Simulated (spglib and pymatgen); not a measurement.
# Al₄Tc in Cm

```cif
data_Al24Tc6
_chemical_formula_sum 'Al24 Tc6'
_space_group_name_H-M_alt 'Cm'
_space_group_IT_number 8
_space_group_name_Hall 'C -2y'
_cell_length_a 5.16078
_cell_length_b 17.47929
_cell_length_c 5.10521
_cell_angle_alpha 90.000
_cell_angle_beta 100.538
_cell_angle_gamma 90.000
loop_
_atom_site_label
_atom_site_type_symbol
_atom_site_symmetry_multiplicity
_atom_site_Wyckoff_symbol
_atom_site_fract_x
_atom_site_fract_y
_atom_site_fract_z
_atom_site_occupancy
Al1 Al 2 a 0.15065 0.00000 0.51018 1
Al2 Al 2 a 0.49484 0.00000 0.14712 1
Al3 Al 4 b 0.15289 0.42378 0.68607 1
Al4 Al 4 b 0.32337 0.38076 0.21978 1
Al5 Al 4 b 0.17129 0.12613 0.80731 1
Al6 Al 4 b 0.19254 0.26746 0.58647 1
Al7 Al 4 b 0.02167 0.25197 0.06751 1
Tc1 Tc 2 a 0.48836 0.50000 0.99467 1
Tc2 Tc 4 b 0.33282 0.13769 0.32987 1
```

**Question.** How many optical modes are there at Γ, of which symmetry, and which show in IR and Raman spectra?

**Answer.** Point group m, 15 atoms in the primitive cell, 45 modes. Γ = 24A' + 21A''. Acoustic: 2A' + A''. IR active: 22A' + 20A''. Raman active: 22A' + 20A''. Silent: none. (Labels as in phonopy's character tables, standard setting.)

**Question.** Which tensor components does the point group allow?

**Answer.** Point group: m
Centre of inversion: no
Chiral (Sohncke) group: no
Spontaneous polarisation: allowed, components x, z
Dielectric tensor: 4 independent; non-zero ε11, ε22, ε33, ε13
Piezoelectric tensor: 10 independent; non-zero d11, d12, d13, d15, d24, d26, d31, d32, d33, d35
Elastic tensor: 13 independent; non-zero C11, C12, C13, C15, C22, C23, C25, C33, C35, C44, C46, C55, C66

(Cartesian frame: b along y, a along x; Voigt indices.)

Coordinates from mp-1104047 of the Materials Project (computed, not measured). (spglib and pymatgen; tolerance 0.01 Å.)
